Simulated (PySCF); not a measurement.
H₂INPb, SMILES [Pb]([NH2])[I] (connectivity only; charge and spin as stated), neutral, multiplicity 1.

Coordinates come from a PBE-D3(BJ)/def2-SVP optimisation. The def2 effective core potentials stand for the cores of I, Pb; spin–orbit coupling is left out. One conformer was computed; it need not be the lowest.

Computed with PBE-D3(BJ)/def2-SVP (PySCF).

Frequencies are harmonic and unscaled.

Give all harmonic wavenumbers and intensities. (An estimate is asked for; the answer gives what the named calculation found.)


```
mode  ν (cm⁻¹)  IR (km/mol)  Raman (Å⁴/amu)  depolarisation  moving atoms (share of kinetic energy)
----  --------  -----------  --------------  --------------  --------------------------------------
1          109          0.1             5.4            0.67                   N 64 %, H 22 %, I 9 %
2          153         14.6             7.5            0.32                         I 61 %, Pb 39 %
3          284        181.7             5.1            0.75                          H 83 %, N 17 %
4          418         15.6             2.2            0.75                                  H 98 %
5          523         49.4            30.3            0.29                          N 76 %, H 17 %
6          569         15.6             1.7            0.12                          H 80 %, N 19 %
7         1430          4.7             6.0            0.64                          H 90 %, N 10 %
8         3444         18.2           304.2            0.20                                  H 96 %
9         3570         16.9           115.4            0.67                           H 91 %, N 9 %
```
